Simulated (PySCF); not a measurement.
Gas-phase reaction: 3 GeCl4 + GeF4 ⇌ 4 GeCl3 + 4 F

Method: PySCF energies plus ideal-gas RRHO corrections (1 bar). † marks an energy on the PBE0/def2-TZVP geometry and frequencies. CCSD(T) freezes the core. Open shells (unrestricted): GeCl3 (multiplicity 2), F (multiplicity 2); the rest are closed-shell singlets. Spin-orbit splitting is ignored; it lowers the true energy and changes the entropy of F. Ge: all electrons, no relativistic terms. GeCl3: computed as isolated molecules; such fragments, hydroxides, amides, oligomers or adducts are transient or little studied in the gas. CCSD(T) isn't extrapolated to the basis-set limit.

r2SCAN/def2-TZVP† gives ΔH°(298 K) = 1989 kJ.

Question: What do M06-2X/def2-TZVP†, ωB97X-V/def2-TZVP†, CCSD(T)/def2-SVP† give?

Answer: M06-2X/def2-TZVP†: 2056 kJ; ωB97X-V/def2-TZVP†: 2063 kJ; CCSD(T)/def2-SVP†: 1964 kJ. For scale, ΔH°(298 K) is 1989 kJ at this level, 2029 kJ at ωB97M-V/def2-TZVP†, and runs from 1376 to 2343 kJ over the 19 levels computed.
